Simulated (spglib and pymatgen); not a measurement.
CaMnGeO4: a form to analyse

Space group Pnma (No. 62); a = 11.4442 Å, b = 6.6058 Å, c = 5.1518 Å, α = 90.00°, β = 90.00°, γ = 90.00°

```tsv
atom	site	symmetry	x	y	z
Ca	4c	.m.	0.2227	0.2500	0.5105
Mn	4a	-1	0.0000	0.0000	0.0000
Ge	4c	.m.	0.4115	0.2500	0.0743
O	4c	.m.	0.0867	0.7500	0.2319
O	4c	.m.	0.0518	0.2500	0.2647
O	8d	1	0.3439	0.0369	0.2264
```

Primitive lattice vectors (Å):
```
11.4442   0.0000   0.0000
 0.0000   6.6058   0.0000
 0.0000   0.0000   5.1518
```

Q: Compute the reciprocal basis b1, b2, b3 (a_i·b_j = 2π δ_ij).

A: rows in 1/Å:
```
0.5490  0.0000  0.0000
0.0000  0.9512  0.0000
0.0000  0.0000  1.2196
```

Zone volume 0.6369 Å⁻³.

Q: How many irreducible k-points remain of a Γ-centred 3×5×7 mesh, with time reversal?

A: 24 of 105.

Structure: Materials Project mp-1214074, relaxed with DFT. By spglib and pymatgen, symprec 0.01 Å.
